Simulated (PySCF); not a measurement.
hydroxy(silylmethyl)silane (CH8OSi2), SMILES O[SiH2]C[SiH3]. Atoms are numbered in the order given.

```xyz
12

O      2.4973     0.5274     0.2015
Si     0.8490     0.6474     0.4452
C     -0.1273    -0.5953    -0.5674
Si    -1.9819    -0.6412    -0.2379
H      2.8299     0.8087    -0.6581
H      0.3563     2.0223     0.1075
H      0.6495     0.3815     1.8955
H      0.0233    -0.3898    -1.6437
H      0.2857    -1.6031    -0.3766
H     -2.2502    -0.9870     1.1911
H     -2.6511    -1.6592    -1.1041
H     -2.5970     0.6919    -0.5208
```

Geometry: r2SCAN-D4/def2-SVP. Other conformers were not sampled.

All values below come from PySCF with ωB97X/def2-TZVP.

The molecule is in vacuum.

Computed frontier levels, gap, dipole moment and polarisability:
| Quantity | Result |
|---|---|
| highest occupied level | -10.79 eV |
| lowest empty level | 2.11 eV |
| orbital gap | 12.90 eV |
| dipole moment | 1.82 D |
| quadrupole, principal values (traceless, Buckingham form, about the centre of nuclear charge) | -8.09, 0.15, 7.94 D·Å |
| mean static polarisability | 67.4 bohr³ (9.99 Å³) |
| polarisability, principal values | 61.5, 63.3, 77.4 bohr³ |
